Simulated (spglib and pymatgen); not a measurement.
# GdAg2: one structure

This cell was written in a non-standard basis with a shifted origin.

```yaml
crystal:
  lattice:
    - [-9.72436, 2.20333, 1.33686]
    - [3.39260, 0.82682, -4.07485]
    - [-5.25238, -0.71973, 0.83206]
  atoms:
    - { symbol: Ag, position: [0.13091, 0.86872, 0.52296] }
    - { symbol: Ag, position: [0.47655, 0.52308, 0.17732] }
    - { symbol: Gd, position: [0.80373, 0.19590, 0.85014] }
```

**Question.** Reduce this cell to its standard setting and name the space group.

**Answer.** Tetragonal, point group 4/mmm, Pearson symbol tI6; the primitive cell holds 3 atoms. Sites, in one of the equivalent choices of origin:

Space group I4/mmm (No. 139); a = 3.740 Å, b = 3.740 Å, c = 9.339 Å, α = 90.00°, β = 90.00°, γ = 90.00°

```json
[
 {"atom": "Gd", "site": "2a", "symmetry": "4/mmm", "x": "0.0000", "y": "0.0000", "z": "0.0000"},
 {"atom": "Ag", "site": "4e", "symmetry": "4mm", "x": "0.0000", "y": "0.0000", "z": "0.3272"}
]
```

The structure is the DFT-relaxed one (GGA, GGA+U or r2SCAN) of Materials Project entry mp-19783. Worked out with spglib and pymatgen to 0.01 Å.
